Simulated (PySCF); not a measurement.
Gas-phase reaction: 2 H3SiOH + 2 Si + O2 → 4 H2SiO

Method: PySCF energies (xtb for GFN2) plus ideal-gas RRHO corrections (1 bar). † marks an energy on the PBE0/def2-TZVP geometry and frequencies; other levels use their own. MP2 freezes the core. Open shells (unrestricted): Si (multiplicity 3), O2 (multiplicity 3); the rest are closed-shell singlets. GFN2 has no spin-polarisation term. Spin-orbit splitting is ignored; it lowers the true energy and changes the entropy of Si. H3SiOH, H2SiO: computed as isolated molecules; such fragments, hydroxides, amides, oligomers or adducts are transient or little studied in the gas. MP2 isn't extrapolated to the basis-set limit.

GFN2-xTB gives ΔH°(298 K) = -1768 kJ.

Question: What do ωB97X-V/def2-TZVP†, MP2/def2-TZVPP†, MP2/def2-SVP† give?

Answer: ωB97X-V/def2-TZVP†: -703 kJ; MP2/def2-TZVPP†: -771 kJ; MP2/def2-SVP†: -641 kJ. For scale, ΔH°(298 K) is -1768 kJ at this level, -722 kJ at ωB97M-V/def2-TZVP†, and runs from -1768 to -323 kJ over the 20 levels computed († marks an energy on the PBE0/def2-TZVP geometry).
